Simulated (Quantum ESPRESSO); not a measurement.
**Input and output of a self-consistent single point for a (001) slab of H2 (cut from a parent of space group no. 139; 8 atoms in the cell) (Quantum ESPRESSO)**

Computed with LDA (PZ), GBRV 1.5 ultrasoft (LDA) pseudopotentials (plane waves; Quantum ESPRESSO).

This input was run:

```fortran
&CONTROL
    calculation = 'scf',
    prefix = 'H',
    outdir = './tmp/',
    pseudo_dir = './',
    tprnfor = .true.,
    tstress = .true.,
/
&SYSTEM
    ibrav = 0,
    nat = 8,
    ntyp = 1,
    ecutwfc = 40,
    ecutrho = 200,
    occupations = 'smearing',
    smearing = 'gaussian',
    degauss = 0.0036749,
/
&ELECTRONS
    conv_thr = 1.0d-9,
    mixing_beta = 0.4,
    mixing_mode = 'local-TF',
/
ATOMIC_SPECIES
H      1.0080  h_lda_v1.4.uspp.F.UPF
ATOMIC_POSITIONS {crystal}
H     0.0000000000    0.0000000000    0.4259770000
H     0.0000000000    0.0000000000    0.4652100000
H     0.5000000000    0.5000000000    0.3171630000
H     0.5000000000    0.5000000000    0.3563960000
H     0.0000000000    0.0000000000    0.6436040000
H     0.0000000000    0.0000000000    0.6828370000
H     0.5000000000    0.5000000000    0.5347900000
H     0.5000000000    0.5000000000    0.5740230000
K_POINTS {automatic}
10 10 1  0 0 0
CELL_PARAMETERS {angstrom}
   3.3830700000     0.0000000000     0.0000000000
   0.0000000000     3.3830700000     0.0000000000
   0.0000000000     0.0000000000    18.9177000000
```

Output, abridged:

```
     Message from routine setup:
     using ibrav=0 with symmetry is DISCOURAGED, use correct ibrav instead
     G-vector sticks info
     --------------------
     sticks:   dense  smooth     PW     G-vecs:    dense   smooth      PW
     Sum         657     517    161                69929    49955    8479

     bravais-lattice index     =            0
     lattice parameter (alat)  =       6.3931  a.u.
     unit-cell volume          =    1461.1234 (a.u.)^3
     number of atoms/cell      =            8
     number of atomic types    =            1
     number of electrons       =         8.00
     number of Kohn-Sham states=            8
     kinetic-energy cutoff     =      40.0000  Ry
     charge density cutoff     =     200.0000  Ry
     scf convergence threshold =      1.0E-09
     mixing beta               =       0.4000
     number of iterations used =            8  local-TF  mixing
     Exchange-correlation=  SLA  PZ   NOGX NOGC
                           (   1   1   0   0   0   0   0)

     crystal axes: (cart. coord. in units of alat)
               a(1) = (   1.000000   0.000000   0.000000 )
               a(2) = (   0.000000   1.000000   0.000000 )
               a(3) = (   0.000000   0.000000   5.591874 )

     reciprocal axes: (cart. coord. in units 2 pi/alat)
               b(1) = (  1.000000  0.000000  0.000000 )
               b(2) = (  0.000000  1.000000  0.000000 )
               b(3) = (  0.000000  0.000000  0.178831 )

     ./h_lda_v1.4.uspp.F.UPF
     Pseudo is Ultrasoft, Zval =  1.0
     Using radial grid of  615 points,  2 beta functions with:
     Q(r) pseudized with  8 coefficients,  rinner =    0.700

     atomic species   valence    mass     pseudopotential
     H                 1.00     1.00800     H ( 1.00)

     16 Sym. Ops., with inversion, found ( 8 have fractional translation)

   Cartesian axes

     site n.     atom                  positions (alat units)
         1        H      tau(   1) = (   0.0000000   0.0000000   2.3820096  )
         2        H      tau(   2) = (   0.0000000   0.0000000   2.6013955  )
         3        H      tau(   3) = (   0.5000000   0.5000000   1.7735354  )
         4        H      tau(   4) = (   0.5000000   0.5000000   1.9929214  )
         5        H      tau(   5) = (   0.0000000   0.0000000   3.5989523  )
         6        H      tau(   6) = (   0.0000000   0.0000000   3.8183382  )
         7        H      tau(   7) = (   0.5000000   0.5000000   2.9904781  )
         8        H      tau(   8) = (   0.5000000   0.5000000   3.2098641  )

     number of k points=    21  Gaussian smearing, width (Ry)=  0.0037
                       cart. coord. in units 2pi/alat
        k(    1) = (   0.0000000   0.0000000   0.0000000), wk =   0.0200000
        k(    2) = (   0.0000000   0.1000000   0.0000000), wk =   0.0800000
        k(    3) = (   0.0000000   0.2000000   0.0000000), wk =   0.0800000
   [... 18 lines left out ...]

     Dense  grid:    69929 G-vectors     FFT dimensions: (  30,  30, 162)

     Smooth grid:    49955 G-vectors     FFT dimensions: (  30,  30, 144)

     Initial potential from superposition of free atoms

     starting charge       7.9999, renormalised to       8.0000

     negative rho (up, down):  5.385E-05 0.000E+00

     Self-consistent Calculation

     iteration #  1     ecut=    40.00 Ry     beta= 0.40
     Davidson diagonalization with overlap
     ethr =  1.00E-02,  avg # of iterations =  4.8

     negative rho (up, down):  3.667E-07 0.000E+00

     total energy              =      -9.19580103 Ry
     estimated scf accuracy    <       0.44439149 Ry

     iteration #  2     ecut=    40.00 Ry     beta= 0.40
     Davidson diagonalization with overlap
     ethr =  5.55E-03,  avg # of iterations =  1.0

     total energy              =      -9.08144489 Ry
     estimated scf accuracy    <       0.21827003 Ry

     iteration #  3     ecut=    40.00 Ry     beta= 0.40
     Davidson diagonalization with overlap
     ethr =  2.73E-03,  avg # of iterations =  1.7

     total energy              =      -9.10777977 Ry
     estimated scf accuracy    <       0.00684897 Ry

   [... 8 blocks of this kind left out ...]

     iteration # 12     ecut=    40.00 Ry     beta= 0.40
     Davidson diagonalization with overlap
     ethr =  9.17E-10,  avg # of iterations =  2.0

     negative rho (up, down):  2.357E-04 0.000E+00

     total energy              =      -9.10543560 Ry
     estimated scf accuracy    <       0.00000004 Ry

     iteration # 13     ecut=    40.00 Ry     beta= 0.40
     Davidson diagonalization with overlap
     ethr =  5.15E-10,  avg # of iterations =  1.6

     negative rho (up, down):  2.299E-04 0.000E+00

     End of self-consistent calculation

          k = 0.0000 0.0000 0.0000 (  6271 PWs)   bands (ev):

   -10.9287 -10.3409  -9.5561  -8.8580  -0.1426  -0.0841   0.9015   1.1607

          k = 0.0000 0.1000 0.0000 (  6289 PWs)   bands (ev):

   -10.8583 -10.2863  -9.5306  -8.8695  -0.0287   0.0017   0.9959   1.1510

   [... 19 blocks of this kind left out ...]

     the Fermi energy is    -4.1162 ev

!    total energy              =      -9.10543561 Ry
     estimated scf accuracy    <          8.1E-10 Ry
     smearing contrib. (-TS)   =      -0.00000000 Ry
     internal energy E=F+TS    =      -9.10543561 Ry

     The total energy is F=E-TS. E is the sum of the following terms:
     one-electron contribution =     -42.46028629 Ry
     hartree contribution      =      21.83712598 Ry
     xc contribution           =      -5.22897303 Ry
     ewald contribution        =      16.74669773 Ry

     convergence has been achieved in  13 iterations

     Forces acting on atoms (cartesian axes, Ry/au):

     atom    1 type  1   force =     0.00000000    0.00000000   -0.05440884
     atom    2 type  1   force =     0.00000000    0.00000000    0.05448217
     atom    3 type  1   force =     0.00000000    0.00000000   -0.05112615
     atom    4 type  1   force =     0.00000000    0.00000000    0.05285720
     atom    5 type  1   force =     0.00000000    0.00000000   -0.05285720
     atom    6 type  1   force =     0.00000000    0.00000000    0.05112615
     atom    7 type  1   force =     0.00000000    0.00000000   -0.05448217
     atom    8 type  1   force =     0.00000000    0.00000000    0.05440884

     Total force =     0.150575     Total SCF correction =     0.000010

          total   stress  (Ry/bohr**3)                   (kbar)     P=        7.52
  -0.00001843   0.00000000   0.00000000           -2.71        0.00        0.00
   0.00000000  -0.00001843   0.00000000            0.00       -2.71        0.00
   0.00000000   0.00000000   0.00019025            0.00        0.00       27.99

   JOB DONE.
```

The run converged in 13 iterations.

The starting cell comes from a database of computed structures (which also holds hypothetical and non-ambient phases and stackings), without a prior relaxation at this level. The slab is cut from that crystal, and its faces are unrelaxed. Forces in this geometry exceed 1 eV/Å.
